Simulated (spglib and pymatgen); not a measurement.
Input:

```xyz
18
Lattice="9.6707 0.0000 0.0000 -4.8353 8.3750 0.0000 0.0000 0.0000 6.3951" Properties=species:S:1:pos:R:3 pbc="T T T"
La     5.9727     0.0000     1.5988
La     3.6980     0.0000     4.7963
La     2.9864     5.1725     4.7963
La     1.8490     3.2025     1.5988
La    -2.9864     5.1725     1.5988
La    -1.8490     3.2025     4.7963
Hf     0.0000     0.0000     0.0000
Hf     0.0000     0.0000     3.1975
Sb     0.0000     5.5834     3.1975
Sb     4.8353     2.7917     3.1975
Sb     4.8353     2.7917     0.0000
Sb     0.0000     5.5834     0.0000
Sb     7.2067     0.0000     4.7963
Sb     2.4640     0.0000     1.5988
Sb     3.6033     6.2412     1.5988
Sb     1.2320     2.1339     4.7963
Sb    -3.6033     6.2412     4.7963
Sb    -1.2320     2.1339     1.5988
```

**Question.** Find the space group, the conventional cell and the occupied Wyckoff positions.

**Answer.** Hexagonal, point group 6/mmm, Pearson symbol hP18; the primitive cell holds 18 atoms. Sites, in one of the equivalent choices of origin:

Space group P6₃/mcm (No. 193); a = 9.6707 Å, b = 9.6707 Å, c = 6.3951 Å, α = 90.00°, β = 90.00°, γ = 120.00°

| atom | site | symmetry | x | y | z |
|---|---|---|---|---|---|
| La | 6g | m2m | 0.3824 | 0.3824 | 0.2500 |
| Hf | 2b | -3.m | 0.0000 | 0.0000 | 0.0000 |
| Sb | 4d | 3.2 | 0.3333 | 0.6667 | 0.0000 |
| Sb | 6g | m2m | 0.2548 | 0.2548 | 0.7500 |

Coordinates from mp-9436 of the Materials Project (computed, not measured). (spglib and pymatgen; tolerance 0.01 Å.)
